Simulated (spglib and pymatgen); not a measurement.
**BaDyFe2O5 in Pmma**

Space group Pmma (No. 51); a = 7.9409 Å, b = 3.9787 Å, c = 7.7314 Å, α = 90.00°, β = 90.00°, γ = 90.00°

```csv
atom,site,symmetry,x,y,z
Ba,2a,.2/m.,0.0000,0.0000,0.0000
Dy,2c,.2/m.,0.0000,0.0000,0.5000
Fe,2f,mm2,0.2500,0.5000,0.7369
Fe,2f,mm2,0.2500,0.5000,0.2777
O,4j,.m.,0.0057,0.5000,0.6827
O,2e,mm2,0.2500,0.0000,0.3168
O,2e,mm2,0.2500,0.0000,0.6836
O,2f,mm2,0.7500,0.5000,0.0139
```

The cell is strained by +2 % along [110]; perpendicular directions and fractional coordinates are kept.

What space group results, and how do the sites split?

Monoclinic, point group 2/m (order 4, from 8), Pearson symbol mP18. (No energy is implied.) Sites in one of the equivalent settings:

Space group P2/c (No. 13); a = 3.9948 Å, b = 7.7314 Å, c = 8.0681 Å, α = γ = 90.00°, β = 90.91°

```
atom  site  symmetry       x       y       z
----  ----  --------  ------  ------  ------
Ba      2a        -1  0.0000  0.0000  0.0000
Dy      2c        -1  0.0000  0.5000  0.0000
Fe      2f         2  0.5000  0.2631  0.2500
Fe      2f         2  0.5000  0.7223  0.2500
O       4g         1  0.5000  0.3173  0.0057
O       2e         2  0.0000  0.6832  0.2500
O       2e         2  0.0000  0.3164  0.2500
O       2f         2  0.5000  0.0139  0.2500
```

The structure is the DFT-relaxed one (GGA, GGA+U or r2SCAN) of Materials Project entry mp-24971. Analysis: spglib and pymatgen, 0.01 Å.
